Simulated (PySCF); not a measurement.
Br₃Si, SMILES Br[Si](Br)Br, multiplicity 2.

Geometry: PBE0-D3(BJ)/def2-SVP. The isomer is the one that the SMILES or the coordinates give; other isomers of the formula were not compared.

Method: TDA-PBE/def2-SVPD (PySCF).

Vertical excitations; the highest root listed may be one member of a degenerate set. Gas-phase values at a fixed geometry.

Q: List the lowest excited states. (The exact figures need the calculation; the answer reports its results.)

A: 
```csv
state,energy (eV),λ (nm),f,main pairs
root 1,2.77,448,0.000,β HOMO→LUMO 100 %
root 2,3.12,398,0.002,β HOMO−1→LUMO (degenerate set)
root 3,3.12,398,0.002,β HOMO−2→LUMO (degenerate set)
root 4,3.61,343,0.012,β HOMO−3→LUMO (degenerate set)
root 5,3.61,343,0.012,β HOMO−4→LUMO (degenerate set)
root 6,3.79,327,0.003,"α HOMO→LUMO 90 %, β HOMO−5→LUMO 10 %"
root 7,4.27,291,0.020,"α HOMO→LUMO 9 %, β HOMO−5→LUMO 88 %"
root 8,4.72,263,0.056,α HOMO→LUMO+2 (degenerate set)
root 9,4.72,263,0.056,α HOMO→LUMO+1 (degenerate set)
root 10,5.27,235,0.000,"α HOMO−1→LUMO 67 %, β HOMO→LUMO+1 32 %"
```
Unrestricted roots are not spin-pure.
